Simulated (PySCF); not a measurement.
C$_{2}$H$_{2}$O$_{2}$, SMILES `O=C=CO`, neutral singlet in the gas phase. 

Cartesian coordinates (Å):
SMILES: C(O)=C=O
```xyz
6

O      2.0844    -0.5627    -0.6257
C      1.0603    -0.1390    -0.2773
C     -0.0927     0.3598     0.1224
O     -1.0680    -0.4783     0.6552
H     -0.2272     1.4336     0.1326
H     -1.7568    -0.6134    -0.0073
```
Charge 0, spin multiplicity 1.

All levels are single points at this geometry (B3LYP-D3(BJ)/def2-TZVP); Pople sets use spherical d functions. Orbital energies aren't observables, and empty levels follow the basis.

PBE/6-31G* in PySCF gives dipole (D) = 2.02.

**Question.** Estimate the dipole (D) from each of these levels: B3LYP-D3(BJ)/def2-TZVP in PySCF; B3LYP/3-21G in PySCF; B3LYP/6-311+G** in PySCF; M06-2X/6-31G* in PySCF; HF/6-31G* in PySCF.

**Answer.** 
| level | dipole (D) |
|---|---|
| B3LYP-D3(BJ)/def2-TZVP in PySCF | 2.09 |
| B3LYP/3-21G in PySCF | 2.16 |
| B3LYP/6-311+G** in PySCF | 2.19 |
| M06-2X/6-31G* in PySCF | 2.18 |
| HF/6-31G* in PySCF | 2.46 |
